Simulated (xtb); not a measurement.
xtb input:

```bash
xtb mol.xyz --gfn 2 --ohess tight --chrg 1 --uhf 0
```
mol.xyz:
```
5

N      0.01543997    -0.02949543     1.30660650
C     -0.01062673     0.00957636     0.11958796
C     -0.01794013     0.01665504    -1.26665165
N      0.03874100    -0.00053193    -2.43809767
H      0.03818178     0.00580521     2.31913354
```

Problem. Predict the final energy.

Solution. -10.02333 Eh (GFN2-xTB).

It need not be the lowest isomer of its formula.
